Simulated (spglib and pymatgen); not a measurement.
Total pair distribution g(r) of the ideal crystal, all pairs weighted alike, broadened by a Gaussian of σ = 0.08 Å:

| r (Å) | g(r) |
|---|---|
| 2.5 | 0.00 |
| 2.6 | 0.11 |
| 2.7 | 1.60 |
| 2.8 | 5.56 |
| 2.9 | 5.08 |
| 3.0 | 1.20 |
| 3.1 | 0.07 |
| 3.2 | 0.00 |
| 3.3 | 0.00 |
| 3.4 | 0.00 |
| 3.5 | 0.00 |
| 3.6 | 0.00 |
| 3.7 | 0.03 |
| 3.8 | 0.47 |
| 3.9 | 2.38 |
| 4.0 | 5.35 |
| 4.1 | 4.30 |
| 4.2 | 1.01 |
| 4.3 | 0.07 |
| 4.4 | 0.00 |
| 4.5 | 0.00 |
| 4.6 | 0.02 |
| 4.7 | 0.21 |
| 4.8 | 0.91 |
| 4.9 | 2.36 |
| 5.0 | 2.02 |
| 5.1 | 0.49 |
| 5.2 | 0.04 |
| 5.3 | 0.00 |
| 5.4 | 0.01 |
| 5.5 | 0.18 |
| 5.6 | 0.90 |
| 5.7 | 1.39 |
| 5.8 | 0.77 |
| 5.9 | 0.14 |
| 6.0 | 0.01 |

**Question.** Pick the candidate that matches the pair distribution.
A. Eu2Re6S11, R-3c, hexagonal axes (No. 167), a = b = 9.1094 Å, c = 31.7361 Å, α = β = 90.00°, γ = 120.00°
B. LiSmS2, I4₁/amd, origin choice 1 (No. 141), a = b = 5.5471 Å, c = 11.2894 Å, α = β = γ = 90.00°
C. Sm3DyS4, Pmmm (No. 47), a = 3.9702 Å, b = 5.6287 Å, c = 7.9637 Å, α = β = γ = 90.00°
D. Sm4EuS5, R-3m, hexagonal axes (No. 166), a = b = 4.0439 Å, c = 48.9213 Å, α = β = 90.00°, γ = 120.00°

**Answer.** D, Sm4EuS5, R-3m, hexagonal axes (No. 166), a = b = 4.0439 Å, c = 48.9213 Å, α = β = 90.00°, γ = 120.00°

Other candidates: Eu2Re6S11, DFT-relaxed, Materials Project mp-572604; Sm3DyS4, DFT-relaxed, Materials Project mp-1219136; LiSmS2, DFT-relaxed, Materials Project mp-34477.

Structure: Materials Project mp-1219173, relaxed with DFT. Analysis: spglib and pymatgen, 0.01 Å.
